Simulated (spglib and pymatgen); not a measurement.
Total pair distribution g(r) of the ideal crystal, all pairs weighted alike, broadened by a Gaussian of σ = 0.08 Å:

(r (Å), g(r)): (1.8, 0.00); (1.9, 0.02); (2.0, 0.32); (2.1, 1.27); (2.2, 1.54); (2.3, 0.68); (2.4, 0.09); (2.5, 0.01); (2.6, 0.22); (2.7, 1.40); (2.8, 2.47); (2.9, 1.83); (3.0, 1.31); (3.1, 1.06); (3.2, 0.81); (3.3, 1.30); (3.4, 1.82); (3.5, 2.11); (3.6, 2.11); (3.7, 1.38); (3.8, 0.90); (3.9, 0.48); (4.0, 0.35); (4.1, 0.47); (4.2, 1.01); (4.3, 1.01); (4.4, 0.66); (4.5, 0.37); (4.6, 0.29); (4.7, 0.43); (4.8, 0.79); (4.9, 0.84); (5.0, 0.58); (5.1, 0.78); (5.2, 1.28); (5.3, 1.72); (5.4, 1.63); (5.5, 1.52); (5.6, 1.25); (5.7, 1.32); (5.8, 1.04); (5.9, 0.91); (6.0, 1.12)

Task: Which structure gives this pair distribution?
A. RbHo2Cu3S5, Cmcm (No. 63), a = 3.9431 Å, b = 13.9278 Å, c = 16.4959 Å, α = β = γ = 90.00°
B. Nd3CuSiS7, P6₃ (No. 173), a = b = 10.1938 Å, c = 5.7935 Å, α = β = 90.00°, γ = 120.00°
C. Ho3CuSiS7, P6₃ (No. 173), a = b = 9.8494 Å, c = 5.7039 Å, α = β = 90.00°, γ = 120.00°
D. Ho3CuSiSe7, P6₃ (No. 173), a = b = 10.3060 Å, c = 6.0334 Å, α = β = 90.00°, γ = 120.00°

Result: C, Ho3CuSiS7, P6₃ (No. 173), a = b = 9.8494 Å, c = 5.7039 Å, α = β = 90.00°, γ = 120.00°

Other candidates: Ho3CuSiSe7, DFT-relaxed, Materials Project mp-571468; Nd3CuSiS7, DFT-relaxed, Materials Project mp-556975; RbHo2Cu3S5, DFT-relaxed, Materials Project mp-17929.

Structure: Materials Project mp-17486, relaxed with DFT. Analysis: spglib and pymatgen, 0.01 Å.
